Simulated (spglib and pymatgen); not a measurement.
```cif
data_Au6Pd2
_chemical_formula_sum 'Pd2 Au6'
_space_group_name_H-M_alt 'P63/mmc'
_space_group_IT_number 194
_space_group_name_Hall '-P 6c 2c'
_cell_length_a 5.72617
_cell_length_b 5.72617
_cell_length_c 4.76219
_cell_angle_alpha 90.000
_cell_angle_beta 90.000
_cell_angle_gamma 120.000
loop_
_atom_site_label
_atom_site_type_symbol
_atom_site_symmetry_multiplicity
_atom_site_Wyckoff_symbol
_atom_site_fract_x
_atom_site_fract_y
_atom_site_fract_z
_atom_site_occupancy
Pd1 Pd 2 d 0.66667 0.33333 0.25000 1
Au1 Au 6 h 0.16786 0.33572 0.25000 1
```

Q: Do the factor-group analysis of the Γ-point phonons.

A: Point group 6/mmm, 8 atoms in the primitive cell, 24 modes. Γ = A1g + A2g + 2B1g + E1g + 3E2g + 2A2u + B1u + B2u + 3E1u + E2u. Acoustic: A2u + E1u. IR active: A2u + 2E1u. Raman active: A1g + E1g + 3E2g. Silent: A2g + 2B1g + B1u + B2u + E2u. (Labels as in phonopy's character tables, standard setting.)

Structure: Materials Project mp-1186447, relaxed with DFT. By spglib and pymatgen, symprec 0.01 Å.
